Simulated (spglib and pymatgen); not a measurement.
Space group I4/mmm (No. 139); a = 4.077 Å, b = 4.077 Å, c = 15.682 Å, α = 90.00°, β = 90.00°, γ = 90.00°

```csv
atom,site,symmetry,x,y,z
Sm,4e,4mm,0.0000,0.0000,0.3257
Ti,4c,mmm.,0.0000,0.5000,0.0000
Ge,4e,4mm,0.0000,0.0000,0.1192
```

In the conventional cell, repeated periodically, the Ge atom at (0.0000, 0.0000, 0.1192) of the first cell is replaced by Sc; no atom relaxes.

### Question
Give the symmetry of the changed crystal and its independent sites.

### Answer
Tetragonal, point group 4mm (order 8, from 16), Pearson symbol tP12. Geometry alone; nothing is said of energy. Sites in one of the equivalent settings:

Space group P4mm (No. 99); a = 4.0769 Å, b = 4.0769 Å, c = 15.6819 Å, α = 90.00°, β = 90.00°, γ = 90.00°

```json
[
 {"atom": "Sm", "site": "1b", "symmetry": "4mm", "x": "0.5000", "y": "0.5000", "z": "0.1743"},
 {"atom": "Sm", "site": "1a", "symmetry": "4mm", "x": "0.0000", "y": "0.0000", "z": "0.3257"},
 {"atom": "Ti", "site": "2c", "symmetry": "2mm.", "x": "0.0000", "y": "0.5000", "z": "0.0000"},
 {"atom": "Sc", "site": "1a", "symmetry": "4mm", "x": "0.0000", "y": "0.0000", "z": "0.1192"},
 {"atom": "Ge", "site": "1b", "symmetry": "4mm", "x": "0.5000", "y": "0.5000", "z": "0.3808"},
 {"atom": "Sm", "site": "1a", "symmetry": "4mm", "x": "0.0000", "y": "0.0000", "z": "0.6743"},
 {"atom": "Sm", "site": "1b", "symmetry": "4mm", "x": "0.5000", "y": "0.5000", "z": "0.8257"},
 {"atom": "Ti", "site": "2c", "symmetry": "2mm.", "x": "0.0000", "y": "0.5000", "z": "0.5000"},
 {"atom": "Ge", "site": "1b", "symmetry": "4mm", "x": "0.5000", "y": "0.5000", "z": "0.6192"},
 {"atom": "Ge", "site": "1a", "symmetry": "4mm", "x": "0.0000", "y": "0.0000", "z": "0.8808"}
]
```

Structure: Materials Project mp-10454, relaxed with DFT. By spglib and pymatgen, symprec 0.01 Å.
